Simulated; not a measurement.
Input and output of a self-consistent single point for InP (R3m, 2 atoms in the cell) (unnamed code).

Level of theory: LDA (PW92), default PAW files made with PBE (plane waves; the unnamed code).

The change in words: lattice scaled by 0.98; kpoints.mp_grid.grid: 7 7 7 → 9 9 9. Reference geometry:
```xyz
2
Lattice="0.0000 2.9262 2.9262 2.9262 0.0000 2.9262 2.9262 2.9262 0.0000" Properties=species:S:1:pos:R:3 pbc="T T T"
In     0.0289     0.0289     0.0289
P      1.4631     1.4631     1.4631
```

Reference input (self-consistent single point, DFT, LDA (PW92), plane waves, default PAW files made with PBE): basis.ecutwfc = 420 eV; kpoints.mp_grid.grid = 7 7 7; hamiltonian.xc = lda; hamiltonian.pseudopotentials = {kind: paw} (the program's default PAW files); scf.occupations.method = fermi_dirac; scf.occupations.width = 0.02 eV. This run's input differs from it in these lines:

Input for the unnamed code:
```diff
@@ -3,5 +3,5 @@
   lattice:
-    - [0.000000, 2.926195, 2.926195]
-    - [2.926195, 0.000000, 2.926195]
-    - [2.926195, 2.926195, 0.000000]
+    - [0.000000, 2.867671, 2.867671]
+    - [2.867671, 0.000000, 2.867671]
+    - [2.867671, 2.867671, 0.000000]
   atoms:
@@ -13,3 +13,3 @@
   mp_grid:
-    grid: [7, 7, 7]
+    grid: [9, 9, 9]
 hamiltonian:
```

Output, abridged:

```
SCF iter   1: F=—  HF=-6183.525381 eV  |F-HF|=—  |Δ(HF+E_count)|=         —  Δρ=8.35e-3  dr2=3.15e-2  ethr=1.77e-3  ⟨swp⟩=6.3  Hψ=7437  notcnv=0
all-band conjugate gradients solve this SCF's bands
preconditioner: auto → none
SCF iter   2: F=—  HF=-6183.514735 eV  |F-HF|=—  |Δ(HF+E_count)|=   1.06e-2  Δρ=2.58e-3  dr2=1.67e-3  ethr=1.75e-4  ⟨swp⟩=3.5  Hψ=2809  notcnv=0
SCF iter   3: F=—  HF=-6183.514326 eV  |F-HF|=—  |Δ(HF+E_count)|=   4.09e-4  Δρ=7.79e-4  dr2=2.55e-4  ethr=9.26e-6  ⟨swp⟩=3.0  Hψ=2397  notcnv=0
SCF iter   4: F=—  HF=-6183.514267 eV  |F-HF|=—  |Δ(HF+E_count)|=   5.83e-5  Δρ=2.47e-4  dr2=1.97e-5  ethr=1.41e-6  ⟨swp⟩=2.9  Hψ=1919  notcnv=0
SCF iter   5: F=—  HF=-6183.514260 eV  |F-HF|=—  |Δ(HF+E_count)|=   6.83e-6  Δρ=2.55e-5  dr2=2.21e-7  ethr=1.09e-7  ⟨swp⟩=2.9  Hψ=1957  notcnv=0
SCF iter   6: F=-6183.514260 eV  HF=-6183.514260 eV  |F-HF|=2.05e-9  |Δ(HF+E_count)|=   6.78e-9  Δρ=2.42e-6  dr2=2.74e-9  ethr=5.56e-10  ⟨swp⟩=7.0  Hψ=5459  notcnv=0
SCF 1 converged in 6 iterations: F = -6183.514260 eV  dr2 = 2.74e-9
Free energy (F): -6183.514260 eV
Internal energy: -6183.514260 eV  (E = F + TS)
E sigma→0 (E₀):  -6183.514260 eV
Fermi energy:    8.052121 eV
--- Forces (eV/Å), atoms counted from 1 ---
  atom   1  In    -0.28980931    -0.28980931    -0.28980931
  atom   2  P      0.28981177     0.28981177     0.28981177
--- Stress (GPa, compression-positive) ---
        3.850080       1.078186       1.078186
        1.078186       3.850080       1.078186
        1.078186       1.078186       3.850080
  P = ⅓ Tr σ = 3.8501 GPa (38.501 kbar)
  The stress holds the Pulay correction. Without it, at fixed plane waves, as pw.x and ABINIT print it: P = 3.8080 GPa
```

The run converged in 6 iterations. Against the reference run the free energy goes up by 10.2 meV/atom, the pressure goes from -0.85 to 3.85 GPa, the largest force goes from 0.437 to 0.502 eV/Å and the gap on the mesh goes from 0.451 to 0.781 eV.

The starting cell has typed, rounded lattice constants, without a prior relaxation at this level. Its lattice was rescaled by up to half a per cent. One atom was moved a little off its site on purpose. For this run, on top of that: lattice scaled by 0.98. With a pressure of about 4 GPa the cell is away from its equilibrium volume at this level. The unnamed code's pressure includes its estimate of the finite-basis (Pulay) stress.
